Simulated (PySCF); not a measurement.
B(AsH2)(H)(OMe) (CH6AsBO), SMILES O(B[AsH2])C.

The structure is a stationary point at B3LYP-D3(BJ)/def2-SVP. This is a generated structure with no PubChem entry under its InChIKey; it may be hypothetical. One conformer was computed; it need not be the lowest.

Method: PySCF 2.14.0 with TDDFT-LC-ωPBE/def2-SVPD.

Vertical excitations. Gas-phase values at a fixed geometry.

Computed UV-visible absorptions:
```
state  energy (eV)  λ (nm)      f                                                                   main pairs
-----  -----------  ------  -----  ---------------------------------------------------------------------------
S1            5.53     224  0.034                                             HOMO→LUMO 72 %, HOMO−1→LUMO 15 %
S2            6.61     188  0.037                                           HOMO→LUMO+3 67 %, HOMO→LUMO+1 19 %
S3            6.81     182  0.070         HOMO−1→LUMO 37 %, HOMO→LUMO 16 %, HOMO→LUMO+1 13 %, HOMO→LUMO+2 11 %
S4            7.07     175  0.110        HOMO−1→LUMO 34 %, HOMO→LUMO+1 26 %, HOMO→LUMO+3 15 %, HOMO→LUMO+5 6 %
S5            7.69     161  0.315                         HOMO→LUMO+5 43 %, HOMO→LUMO+4 29 %, HOMO→LUMO+2 13 %
S6            8.20     151  0.056     HOMO−1→LUMO+1 31 %, HOMO→LUMO+1 13 %, HOMO→LUMO+5 11 %, HOMO→LUMO+6 10 %
S7            8.28     150  0.018                                           HOMO−4→LUMO 54 %, HOMO−2→LUMO 22 %
S8            8.46     147  0.017     HOMO−1→LUMO+3 34 %, HOMO−1→LUMO+1 12 %, HOMO→LUMO+1 8 %, HOMO→LUMO+5 8 %
S9            8.71     142  0.067  HOMO−1→LUMO+3 27 %, HOMO−1→LUMO+1 19 %, HOMO−3→LUMO 18 %, HOMO−1→LUMO+2 8 %
S10           8.84     140  0.100                                           HOMO−2→LUMO 46 %, HOMO−4→LUMO 17 %
T1            4.69     265      0                                                               HOMO→LUMO 78 %
T2            5.65     219      0                                                             HOMO→LUMO+3 76 %
T3            5.94     209      0          HOMO−1→LUMO 43 %, HOMO→LUMO+5 16 %, HOMO→LUMO+1 13 %, HOMO→LUMO 7 %
T4            6.49     191      0        HOMO−1→LUMO 32 %, HOMO→LUMO+1 25 %, HOMO→LUMO+5 11 %, HOMO→LUMO+3 6 %
```
Triplets are in the Tamm–Dancoff approximation, which puts them higher than full response would, so one can lie above its singlet here.
